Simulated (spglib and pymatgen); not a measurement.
Film: Ti5Te4, I4/m (No. 87), a = b = 10.1979 Å, c = 3.7580 Å, α = β = γ = 90.00°.

Substrate: MgO, Fm-3m (No. 225), a = b = c = 4.1940 Å, α = β = γ = 90.00°; face (110).

Question: Find a small coincidence cell for low-index faces of Ti5Te4 on MgO (110), and its misfit.

Answer: This is not unique; one that fits is lattice matching after Zur and McGill, cells up to 250 Å², about 3 % in length and 1 % in angle, strain as put on the film; geometry alone, chemistry at the interface ignored.

```
film face  film meshes  substrate meshes  area (Å²)  side 1 (Å)  side 2 (Å)  angle (°)  strain 1 (%)  strain 2 (%)
---------  -----------  ----------------  ---------  ----------  ----------  ---------  ------------  ------------
(001)             none                 –          –           –           –          –             –             –
(100)             none                 –          –           –           –          –             –             –
(110)                8                18      223.9       14.53       15.41       90.0          +0.7          +2.5
(101)                4                18      223.9       10.27       21.79       90.0          +0.7          +0.3
```

MgO: The structure is the DFT-relaxed one (GGA, GGA+U or r2SCAN) of Materials Project entry mp-1265.

The structure is the DFT-relaxed one (GGA, GGA+U or r2SCAN) of Materials Project entry mp-7498. By spglib and pymatgen, symprec 0.01 Å.
